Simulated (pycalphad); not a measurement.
Computed with pycalphad from the COST 507 light-alloy database (1999), at 1 atm. These are 1990s assessments: newer ones move some temperatures and phases. Amounts are mole fractions of atoms.

Problem. Give the equilibrium state of Mg-36.75Y (at.%) at 810 K.

Solution. MG2Y, fraction 0.781, with 33.3 Y at.%; MGY_GAMMA, fraction 0.219, with 48.9 Y at.%.

Problem. Give the equilibrium state of Mg-36.75Y (at.%) at 1130 K.

Solution. liquid, fraction 0.744, with 32.8 Y at.%; MGY_GAMMA, fraction 0.256, with 48.2 Y at.%.

Database names, with the compositions (at.%) that they take in these runs: MGY_GAMMA: Mg 50-53 Y 47-50; MG2Y: Mg 67 Y 33.
